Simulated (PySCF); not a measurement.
Gas-phase reaction: Al2F6 + 2 C4H10 (isobutane) = 2 Al(CH3)2F + 2 CH3CHF2

Method: PySCF energies plus ideal-gas RRHO corrections (1 bar). S°(298 K) at PBE0/def2-TZVP differs from the NASA 1993 table for Al2F6 (+7 J/mol/K); whether the harmonic model or the table's entry is off was not settled. † marks an energy on the PBE0/def2-TZVP geometry and frequencies; other levels use their own. MP2 freezes the core. 6-31G* has spherical d functions here. All species are closed-shell singlets. B3LYP is the form with VWN-RPA correlation. Methyl groups turn as free rotors in Al(CH3)2F. Al(CH3)2F: computed as isolated molecules; such fragments, hydroxides, amides, oligomers or adducts are transient or little studied in the gas. MP2 isn't extrapolated to the basis-set limit; its ΔH°(298 K) is 1017.7 kJ in def2-SVP and 987.8 kJ in def2-TZVPP. The harmonic model lacks anharmonicity and excited electronic states, which grow with temperature; levels with a mode under 35 cm⁻¹ are left out. Internal rotation in C4H10 (isobutane), CH3CHF2 is treated as a harmonic vibration of one conformer, which makes the entropy rough. Soft modes under 120 cm⁻¹ make the harmonic entropy rough for Al2F6.

| level | ΔE electronic, kJ | ΔH°(298 K), kJ | ΔS°(298 K), J/K | ΔG°(800 K), kJ |
|---|---|---|---|---|
| B3LYP/6-31G* | 955 | 925 | 250 | 728 |
| HF/6-31G* | 997 | 966 | 253 | 766 |
| HF/def2-TZVP† | 953 | 921 | 250 | 724 |
| MP2/def2-SVP† | 1049 | 1018 | 250 | 820 |
| MP2/def2-TZVPP† | 1019 | 988 | 250 | 790 |
| PBE/def2-TZVP† | 869 | 838 | 250 | 641 |
| PBE0/def2-SVP† | 906 | 875 | 250 | 678 |
| PBE0/def2-TZVP | 908 | 877 | 250 | 679 |
| r2SCAN/def2-TZVP† | 941 | 909 | 250 | 712 |
| LDA/def2-TZVP† | 914 | 882 | 250 | 685 |
| ωB97M-V/def2-TZVP† | 938 | 907 | 250 | 709 |
ΔH° is lowest at PBE/def2-TZVP† and highest at MP2/def2-SVP†. No reference value is set beside these.
